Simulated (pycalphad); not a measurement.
CALPHAD calculation (pycalphad, COST 507 light-alloy database (1999)), 1 atm. These are 1990s assessments: newer ones move some temperatures and phases. Phase fractions are per mole of atoms.

### Question
Give the equilibrium state of Mg-7.699Al-0.8039Mn (wt.%) at 730 K.

### Answer
hcp, fraction 0.987, with 6.7 Al, <0.01 Mn wt.%; AL11MN4, fraction 0.013, with 57.5 Al, 42.5 Mn wt.%.

### Question
Give the equilibrium state of Mg-7.699Al-0.8039Mn (wt.%) at 530 K.

### Answer
hcp, fraction 0.946, with 4.8 Al, <0.01 Mn wt.%; ALMG_GAMMA, fraction 0.036, with 43.7 Al, no Mn wt.%; AL4MN, fraction 0.018, with 66.3 Al, 33.7 Mn wt.%.

Database names, with the compositions (at.%) that they take in these runs: AL11MN4: Al 73 Mn 27; AL4MN: Al 80 Mn 20; ALMG_GAMMA: Mg 59 Al 41. An entry "none" or "no" means that the model of the phase leaves that element out.
